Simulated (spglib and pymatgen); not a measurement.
Y3Si3Rh2 structure problem

This cell was written in a non-standard basis with a shifted origin.

```
Y3Si3Rh2
1.0
   -0.26552    -1.52912    -3.87907
    4.77534    -2.78931    -1.47734
  -10.05999    -8.88767     6.44212
Rh Si Y
4 6 6
Direct
  0.32386   0.86450   0.30773
  0.89588   0.88012   0.46739
  0.89588   0.22046   0.80773
  0.32386   0.52416   0.96739
  0.77458   0.29289   0.63756
  0.72125   0.11018   0.34819
  0.72125   0.68892   0.92693
  0.49849   0.63444   0.42693
  0.44516   0.45173   0.13756
  0.49849   0.05570   0.84819
  0.18988   0.59850   0.77377
  0.02986   0.41854   0.27377
  0.18988   0.32608   0.50135
  0.02986   0.14612   0.00135
  0.75369   0.83467   0.13756
  0.46605   0.90995   0.63756
```

### Question
Reduce this cell to its standard setting and name the space group.

### Answer
Orthorhombic, point group mmm, Pearson symbol oS32; the primitive cell holds 16 atoms. Sites, in one of the equivalent choices of origin:

Space group Cmcm (No. 63); a = 4.178 Å, b = 10.659 Å, c = 13.745 Å, α = 90.00°, β = 90.00°, γ = 90.00°

```
atom  site  symmetry       x       y       z
----  ----  --------  ------  ------  ------
Y       8f       m..  0.0000  0.0800  0.6138
Y       4c       m2m  0.0000  0.6438  0.2500
Si      8f       m..  0.0000  0.6114  0.0394
Si      4c       m2m  0.0000  0.3353  0.2500
Rh      8f       m..  0.0000  0.2140  0.0798
```

Structure: Materials Project mp-1105749, relaxed with DFT. (spglib and pymatgen; tolerance 0.01 Å.)
